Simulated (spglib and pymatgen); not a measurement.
# Dy$_{4}$MgRh: one structure

An unreduced description of a crystal follows.

```
CELL_PARAMETERS angstrom
      5.21435     8.17430    13.64530
     -6.45810    -5.69620    -4.38717
      3.58970   -11.56797   -11.55418
ATOMIC_POSITIONS crystal
  Dy 0.25059 0.36615 0.04383
  Dy 0.49383 0.19869 0.26181
  Dy 0.87927 0.58413 0.26181
  Dy 0.25397 0.49254 0.79552
  Dy 0.50795 0.99483 0.67251
  Dy 0.87927 0.96957 0.26181
  Dy 0.87927 0.11784 0.42082
  Dy 0.25397 0.11784 0.79552
  Dy 0.87927 0.99483 0.04383
  Dy 0.87927 0.36615 0.67251
  Dy 0.25059 0.73747 0.04383
  Dy 0.50795 0.62351 0.67251
  Dy 0.50457 0.74314 0.42082
  Dy 0.87927 0.74314 0.79552
  Dy 0.50457 0.36844 0.42082
  Dy 0.26471 0.96957 0.64725
  Mg 0.56259 0.03464 0.02900
  Mg 0.87927 0.35132 0.02900
  Mg 0.19595 0.66800 0.34568
  Mg 0.87927 0.66800 0.02900
  Rh 0.31203 0.22144 0.46636
  Rh 0.87927 0.35592 0.46636
  Rh 0.44651 0.35592 0.03360
  Rh 0.87927 0.78868 0.46636
```

**Question.** Determine the space group and list the independent atoms.

**Answer.** Cubic, point group -43m, Pearson symbol cF96; the primitive cell holds 24 atoms. Sites, in one of the equivalent choices of origin:

Space group F-43m (No. 216); a = 13.668 Å, b = 13.668 Å, c = 13.668 Å, α = 90.00°, β = 90.00°, γ = 90.00°

| atom | site | symmetry | x | y | z |
|---|---|---|---|---|---|
| Dy | 24f | 2.mm | 0.0000 | 0.0000 | 0.1857 |
| Dy | 16e | .3m | 0.5964 | 0.5964 | 0.5964 |
| Dy | 24g | 2.mm | 0.0626 | 0.2500 | 0.2500 |
| Mg | 16e | .3m | 0.8292 | 0.8292 | 0.8292 |
| Rh | 16e | .3m | 0.3918 | 0.3918 | 0.3918 |

The structure is the DFT-relaxed one (GGA, GGA+U or r2SCAN) of Materials Project entry mp-571208. Analysis: spglib and pymatgen, 0.01 Å.
